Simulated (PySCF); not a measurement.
Stepwise substitution at one centre (Si F-Cl). Gas-phase values, no solvent. Strings in code marks are SMILES.

The numbers are results of ωB97X-D3(BJ)/def2-TZVP // PBE0-D3(BJ)/def2-TZVP in PySCF, not measurements. All candidates: neutral, multiplicity 1. Delta-SCF ions had no search for a lower state. 

```json
{
  "vertical ionisation energy (Delta-SCF)": "15.91 eV",
  "HOMO": "-15.40 eV",
  "HOMO–LUMO gap": "18.06 eV"
}
```

### Question
Identify which member has these values.
(A) `F[Si](F)(F)Cl`
(B) `F[Si](F)(F)F`
(C) `Cl[Si](Cl)(Cl)Cl`
(D) `F[Si](Cl)(Cl)Cl`

### Answer
B, `F[Si](F)(F)F`. The others give `F[Si](F)(F)Cl`: 13.41 eV, -12.99 eV, 15.61 eV; `F[Si](Cl)(Cl)Cl`: 12.29 eV, -12.11 eV, 14.13 eV; `Cl[Si](Cl)(Cl)Cl`: 12.14 eV, -12.03 eV, 13.74 eV
